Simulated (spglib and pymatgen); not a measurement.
```
CaGe2
1.0
    4.00464     0.00000     0.00000
   -2.00232     3.46812     0.00000
    0.00000     0.00000    10.16286
Ca Ge
2 4
Direct
  0.33333   0.66667   0.29226
  0.66667   0.33333   0.79226
  0.33333   0.66667   0.60454
  0.66667   0.33333   0.10454
  0.00000   0.00000   0.00021
  0.00000   0.00000   0.50021
```

**Question.** Compute the reciprocal basis b1, b2, b3 (a_i·b_j = 2π δ_ij).

**Answer.** rows in 1/Å:
```
1.5690  0.9058  0.0000
0.0000  1.8117  0.0000
0.0000  0.0000  0.6182
```

Zone volume 1.757 Å⁻³.

**Question.** How many irreducible k-points remain of a Γ-centred 12×12×4 mesh, with time reversal?

**Answer.** 57 of 576.

**Question.** Give a standard band path and its points in this reciprocal basis.

**Answer.** This is not unique; one that fits is the path of Hinuma et al. (seekpath, lattice type hP2): Γ–M, M–K, K–Γ, Γ–A, A–L, L–H, H–A, L–M, H–K.

```
point      k1      k2      k3
-----  ------  ------  ------
Γ      0.0000  0.0000  0.0000
M      0.5000  0.0000  0.0000
K      0.3333  0.3333  0.0000
A      0.0000  0.0000  0.5000
L      0.5000  0.0000  0.5000
H      0.3333  0.3333  0.5000
```

Structure: Materials Project mp-13286, relaxed with DFT. (spglib and pymatgen; tolerance 0.01 Å.)
